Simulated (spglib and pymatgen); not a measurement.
## H₂Pb₄C(Cl₃O₂)₂ structure problem

This cell was written in a non-standard basis with a shifted origin.

```cif
data_C2H4Cl12O8Pb8
_chemical_formula_sum 'C2 Cl12 H4 O8 Pb8'
_space_group_name_H-M_alt 'P 1'
_space_group_IT_number 1
_cell_length_a 19.30102
_cell_length_b 19.89455
_cell_length_c 17.58015
_cell_angle_alpha 27.912
_cell_angle_beta 31.809
_cell_angle_gamma 12.360
loop_
_space_group_symop_operation_xyz
  'x, y, z'
loop_
_atom_site_label
_atom_site_type_symbol
_atom_site_fract_x
_atom_site_fract_y
_atom_site_fract_z
_atom_site_occupancy
C1 C 0.65059 0.39817 0.66794 1
C2 C 0.96679 0.58197 0.65814 1
Cl1 Cl 0.16939 0.37937 0.01774 1
Cl2 Cl 0.65689 0.59157 0.29874 1
Cl3 Cl 0.16559 0.10177 0.78244 1
Cl4 Cl 0.80109 0.74767 0.19424 1
Cl5 Cl 0.81629 0.23247 0.13184 1
Cl6 Cl 0.45179 0.31557 0.10644 1
Cl7 Cl 0.96049 0.78797 0.62794 1
Cl8 Cl 0.44799 0.60077 0.30834 1
Cl9 Cl 0.16559 0.66457 0.21964 1
Cl10 Cl 0.45179 0.87837 0.54364 1
Cl11 Cl 0.96049 0.38857 0.02734 1
Cl12 Cl 0.65689 0.19217 0.69814 1
H1 H 0.65609 0.80957 0.59414 1
H2 H 0.96129 0.17057 0.73194 1
H3 H 0.96129 0.00437 0.89814 1
H4 H 0.65609 0.97577 0.42794 1
O1 O 0.79179 0.37917 0.56834 1
O2 O 0.82559 0.84537 0.51334 1
O3 O 0.61959 0.92917 0.47494 1
O4 O 0.27129 0.27747 0.70074 1
O5 O 0.34609 0.70267 0.62534 1
O6 O 0.82559 0.60097 0.75774 1
O7 O 0.79179 0.13477 0.81274 1
O8 O 0.99779 0.05097 0.85114 1
Pb1 Pb 0.61149 0.43727 0.95484 1
Pb2 Pb 0.07409 0.97467 0.42494 1
Pb3 Pb 0.00589 0.54287 0.37124 1
Pb4 Pb 0.54329 0.00547 0.90114 1
Pb5 Pb 0.38789 0.42127 0.42064 1
Pb6 Pb 0.22949 0.55887 0.90544 1
Pb7 Pb 0.22949 0.07967 0.38464 1
Pb8 Pb 0.38789 0.90047 0.94144 1
```

**Question.** Reduce this cell to its standard setting and name the space group.

**Answer.** Monoclinic, point group 2/m, Pearson symbol mP34; the primitive cell holds 34 atoms. Sites, in one of the equivalent choices of origin:

Space group P2₁/m (No. 11); a = 4.2606 Å, b = 9.3130 Å, c = 16.9056 Å, α = 90.00°, β = 92.03°, γ = 90.00°

```json
[
 {"atom": "H", "site": "4f", "symmetry": "1", "x": "0.2494", "y": "0.6669", "z": "0.0980"},
 {"atom": "Pb", "site": "2e", "symmetry": "m", "x": "0.2610", "y": "0.2500", "z": "0.0418"},
 {"atom": "Pb", "site": "2e", "symmetry": "m", "x": "0.2535", "y": "0.2500", "z": "0.5119"},
 {"atom": "Pb", "site": "4f", "symmetry": "1", "x": "0.8112", "y": "0.0104", "z": "0.2680"},
 {"atom": "C", "site": "2e", "symmetry": "m", "x": "0.4130", "y": "0.7500", "z": "0.2451"},
 {"atom": "Cl", "site": "2e", "symmetry": "m", "x": "0.2888", "y": "0.2500", "z": "0.2188"},
 {"atom": "Cl", "site": "4f", "symmetry": "1", "x": "0.7689", "y": "0.0314", "z": "0.0880"},
 {"atom": "Cl", "site": "2e", "symmetry": "m", "x": "0.7440", "y": "0.2500", "z": "0.3953"},
 {"atom": "Cl", "site": "4f", "symmetry": "1", "x": "0.2372", "y": "0.5503", "z": "0.4146"},
 {"atom": "O", "site": "2e", "symmetry": "m", "x": "0.3251", "y": "0.2500", "z": "0.7123"},
 {"atom": "O", "site": "2e", "symmetry": "m", "x": "0.2490", "y": "0.7500", "z": "0.0619"},
 {"atom": "O", "site": "4f", "symmetry": "1", "x": "0.2944", "y": "0.6278", "z": "0.2225"}
]
```

Structure: Materials Project mp-734875, relaxed with DFT. Analysis: spglib and pymatgen, 0.01 Å.
